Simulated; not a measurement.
# Convergence study of shifted k-point meshes for HgF (I4mm, 4 atoms in the cell)

```
CELL_PARAMETERS angstrom
     -1.83496     1.83496     5.53932
      1.83496    -1.83496     5.53932
      1.83496     1.83496    -5.53932
ATOMIC_POSITIONS crystal
  Hg 0.88903 0.88903 0.00000
  Hg 0.11548 0.11548 0.00000
  F  0.68815 0.68815 0.00000
  F  0.31185 0.31185 0.00000
```

Method: LDA (PW92), default PAW files made with PBE (plane waves).

Base settings: basis.ecutwfc = 420 eV; kpoints.mp_grid.grid = 9 9 9; hamiltonian.xc = lda; hamiltonian.pseudopotentials = {kind: paw} (the program's default PAW files); scf.occupations.method = fixed.

In this ladder: kpoints.mp_grid.shift = 0.5 0.5 0.5.

Shifted meshes do not hold Γ, so a gap read on them misses any band edge there.

Only quantities that move along the ladder and can be compared are tabulated.

The count of work is k-points × plane waves × bands × iterations; it is no time. Core times come from one kind of shared machine, to one figure; runs under 30 s give none.

The starting cell comes from a database of computed structures (which also holds hypothetical and non-ambient phases and stackings), without a prior relaxation at this level. Its lattice was rescaled by up to half a per cent. One atom was moved a little off its site on purpose. Spin-orbit coupling is off. In the base run, with a pressure of about -6 GPa the cell is away from its equilibrium volume at this level. In the base run, forces exceed 1 eV/Å. The program's pressure includes its estimate of the finite-basis (Pulay) stress.

```tsv
kpoints.mp_grid.grid	free energy less the last step's (meV/atom)	pressure (GPa)	largest difference of a force vector from the last step's (eV/Å)	gap on the mesh (eV)	count of work / last	core time / last (rough)
2 2 2	59.78	-4.03	0.059	2.566	0.0020	–
3 3 3	-7.03	-5.79	0.022	1.571	0.0041	–
4 4 4	1.48	-5.49	0.005	1.859	0.0075	–
5 5 5	-0.33	-5.56	0.002	1.451	0.012	–
6 6 6	0.08	-5.54	0.000	1.664	0.019	–
7 7 7	-0.03	-5.55	0.000	1.456	0.027	–
8 8 8	0.00	-5.55	0.000	1.581	0.038	–
9 9 9	0.00	-5.55	0.000	1.465	0.051	–
10 10 10	-0.01	-5.55	0.000	1.522	0.067	–
11 11 11	0.01	-5.55	0.000	1.468	0.086	–
12 12 12	0.00	-5.55	0.000	1.500	0.11	0.1
13 13 13	0.00	-5.55	0.000	1.460	0.13	0.1
15 15 15	0.01	-5.55	0.000	1.451	0.20	0.2
16 16 16	0.00	-5.55	0.000	1.485	0.23	0.2
18 18 18	0.00	-5.55	0.000	1.479	0.32	0.3
20 20 20	0.00	-5.55	0.000	1.469	0.43	0.4
22 22 22	0.00	-5.55	0.000	1.465	0.56	0.6
25 25 25	0.00	-5.55	0.000	1.451	0.80	0.8
27 27 27	0.00	-5.55	0.000	1.450	1.0	1
```

Coarsest kpoints.mp_grid.grid that holds the pressure within 0.2 GPa of the last step, with all finer ones: 4 4 4, at 0.0075 of the last step's count of work; the step before is off by 0.25 GPa.

Coarsest kpoints.mp_grid.grid that holds the forces within 0.01 eV/Å of the last step, with all finer ones: 4 4 4, at 0.0075 of the last step's count of work; the step before is off by 0.022 eV/Å.

The gap on the mesh jumps up and down from mesh to mesh; it is no smooth measure of convergence.

Keys are those of the program.
